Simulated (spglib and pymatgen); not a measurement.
Space group I4/mmm (No. 139); a = b = 4.603 Å, c = 15.508 Å, α = β = γ = 90.00°

| atom | site | symmetry | x | y | z |
|---|---|---|---|---|---|
| Cs | 4e | 4mm | 0.0000 | 0.0000 | 0.3519 |
| Ca | 2a | 4/mmm | 0.0000 | 0.0000 | 0.0000 |
| H | 4e | 4mm | 0.0000 | 0.0000 | 0.1485 |
| H | 4c | mmm. | 0.0000 | 0.5000 | 0.0000 |

In the conventional cell, repeated periodically, the Ca atom at (0.0000, 0.0000, 0.0000) of the first cell is removed; no atom relaxes.

Task: Which space group has the crystal after this change?

Result: Tetragonal, point group 4/mmm (order 16, from 16), Pearson symbol tP13. Sites in one of the equivalent settings:

Space group P4/mmm (No. 123); a = 4.6031 Å, b = 4.6031 Å, c = 15.5078 Å, α = 90.00°, β = 90.00°, γ = 90.00°

```
atom  site  symmetry       x       y       z
----  ----  --------  ------  ------  ------
Cs      2h       4mm  0.5000  0.5000  0.1481
Cs      2g       4mm  0.0000  0.0000  0.3519
H       2h       4mm  0.5000  0.5000  0.3515
H       2g       4mm  0.0000  0.0000  0.1485
H       2f      mmm.  0.0000  0.5000  0.0000
Ca      1d     4/mmm  0.5000  0.5000  0.5000
H       2e      mmm.  0.0000  0.5000  0.5000
```

The structure is the DFT-relaxed one (GGA, GGA+U or r2SCAN) of Materials Project entry mp-697133. By spglib and pymatgen, symprec 0.01 Å.
